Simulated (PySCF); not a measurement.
Gas-phase reaction: 2 BCl3 + 3 H2 ⇌ B2H6 + 6 Cl

Method: PySCF energies (xtb for GFN2) plus ideal-gas RRHO corrections (1 bar). † marks an energy on the PBE0/def2-TZVP geometry and frequencies; other levels use their own. Open shells (unrestricted): Cl (multiplicity 2); the rest are closed-shell singlets. GFN2 has no spin-polarisation term. Spin-orbit splitting is ignored; it lowers the true energy and changes the entropy of Cl.

GFN2-xTB gives ΔH°(298 K) = 1322 kJ.

Problem. What do r2SCAN/def2-TZVP†, ωB97X-V/def2-TZVP†, PBE/def2-TZVP† give?

Solution. r2SCAN/def2-TZVP†: 1610 kJ; ωB97X-V/def2-TZVP†: 1573 kJ; PBE/def2-TZVP†: 1626 kJ. For scale, ΔH°(298 K) is 1322 kJ at this level, 1605 kJ at ωB97M-V/def2-TZVP†, and runs from 1064 to 1842 kJ over the 20 levels computed († marks an energy on the PBE0/def2-TZVP geometry).
